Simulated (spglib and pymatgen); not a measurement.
```
CELL_PARAMETERS angstrom
      7.64964     0.00000     0.00000
      0.00000     5.52059     0.00000
      0.00000     0.00000     9.74597
ATOMIC_POSITIONS crystal
  Sr 0.85003 0.25000 0.40849
  Sr 0.14997 0.75000 0.59151
  Sr 0.64997 0.75000 0.90849
  Sr 0.35003 0.25000 0.09151
  Sr 0.00887 0.25000 0.83126
  Sr 0.99113 0.75000 0.16874
  Sr 0.49113 0.75000 0.33126
  Sr 0.50887 0.25000 0.66874
  H  0.17530 0.25000 0.58885
  H  0.82470 0.75000 0.41115
  H  0.32470 0.75000 0.08885
  H  0.67530 0.25000 0.91115
  H  0.49216 0.25000 0.39948
  H  0.50784 0.75000 0.60052
  H  0.00784 0.75000 0.89948
  H  0.99216 0.25000 0.10052
  H  0.17631 0.51546 0.33989
  H  0.82369 0.48454 0.66011
  H  0.32369 0.48454 0.83989
  H  0.67631 0.51546 0.16011
  H  0.67631 0.98454 0.16011
  H  0.32369 0.01546 0.83989
  H  0.82369 0.01546 0.66011
  H  0.17631 0.98454 0.33989
  Pd 0.26055 0.25000 0.41586
  Pd 0.73945 0.75000 0.58414
  Pd 0.23945 0.75000 0.91586
  Pd 0.76055 0.25000 0.08414
```

Q: Give it as an XYZ file.

A: 
```xyz
28
Lattice="7.6496 0.0000 0.0000 0.0000 5.5206 0.0000 0.0000 0.0000 9.7460" Properties=species:S:1:pos:R:3 pbc="T T T"
Sr     6.5024     1.3801     3.9811
Sr     1.1472     4.1404     5.7648
Sr     4.9720     4.1404     8.8541
Sr     2.6776     1.3801     0.8919
Sr     0.0679     1.3801     8.1014
Sr     7.5818     4.1404     1.6445
Sr     3.7570     4.1404     3.2285
Sr     3.8927     1.3801     6.5175
H      1.3410     1.3801     5.7389
H      6.3087     4.1404     4.0071
H      2.4838     4.1404     0.8659
H      5.1658     1.3801     8.8800
H      3.7648     1.3801     3.8933
H      3.8848     4.1404     5.8526
H      0.0600     4.1404     8.7663
H      7.5897     1.3801     0.9797
H      1.3487     2.8456     3.3126
H      6.3009     2.6749     6.4334
H      2.4761     2.6749     8.1855
H      5.1735     2.8456     1.5604
H      5.1735     5.4352     1.5604
H      2.4761     0.0853     8.1855
H      6.3009     0.0853     6.4334
H      1.3487     5.4352     3.3126
Pd     1.9931     1.3801     4.0530
Pd     5.6565     4.1404     5.6930
Pd     1.8317     4.1404     8.9259
Pd     5.8179     1.3801     0.8200
```

Structure: Materials Project mp-1179173, relaxed with DFT. Analysis: spglib and pymatgen, 0.01 Å.
